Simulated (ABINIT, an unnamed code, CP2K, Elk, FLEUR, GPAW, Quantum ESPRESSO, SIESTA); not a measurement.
## Code comparison for RbBr (Fm-3m, 2 atoms in the cell)

Self-consistent single point, at a second geometry (lattice scaled by 0.98). First geometry:

```xyz
2
Lattice="0.0000 3.4525 3.4525 3.4525 0.0000 3.4525 3.4525 3.4525 0.0000" Properties=species:S:1:pos:R:3 pbc="T T T"
Rb     0.0000     0.0000     0.0000
Br     3.4525     3.4525     3.4525
```

Shared settings, as the unnamed code writes them: kpoints.mp_grid.grid = 7 7 7; scf.occupations.method = fixed. Potentials and cutoffs stand in the table.

```tsv
code	model	ΔF from the first geometry (meV/atom)	pressure (GPa)	gap on the mesh (eV)	cutoff
unnamed code	PBE, default PAW files	17.3	1.69	4.465	30.9 Ry
Elk	PBE, all-electron FP-LAPW, Elk's shipped species files, APW+lo basis with extra local orbitals	17.9	–	4.470	rgkmax 8
FLEUR	PBE, all-electron FLAPW (FLEUR), scalar-relativistic valence	17.3	–	4.465	Kmax 4.5 1/bohr
Quantum ESPRESSO	PBE, PseudoDojo standard norm-conserving (PBE) pseudopotentials	17.1	1.68	4.466	50 Ry
GPAW	PBE, GPAW PAW datasets PBE (gpaw-data 1.0.1)	17.8	1.72	4.467	550 eV
CP2K	PBE, GPW, DZVP-MOLOPT-SR-GTH basis, GTH-PBE potentials (GTH_POTENTIALS)	20.9	1.96	4.495	grid 500 Ry
SIESTA	GGA PBE, numerical atomic orbitals DZP, PseudoDojo PBE standard norm-conserving potentials (rewritten from UPF to PSML)	19.0	1.91	4.367	grid 350 Ry
ABINIT	PBE, PAW (JTH v2.0 PBE PAW)	19.0	1.79	4.451	40 Ry
```

A dash marks a value that a program does not give, or that is left out as unsure.

Gaps are read on the mesh.

The spread over the programs that give each value: ΔF from the first geometry within 3.8 meV/atom; pressure within 0.28 GPa; gap on the mesh within 0.128 eV.

CP2K and SIESTA use small atom-centred bases, whose incompleteness enters pressures, forces and empty levels differently from a plane-wave cutoff. Elk and FLEUR treat all electrons, but the usual bases taken here (sphere radii, linearisation, local orbitals, empty states) were not tested for convergence, so the values are no reference for the others. The unnamed code's pressure is given at a fixed set of plane waves, as the other plane-wave codes print theirs.

The starting cell comes from a database of computed structures (which also holds hypothetical and non-ambient phases and stackings), without a prior relaxation at this level. Its lattice was rescaled by a random factor within 2.5 % of one. For this run, on top of that: lattice scaled by 0.98.

Keys are those of the unnamed code.
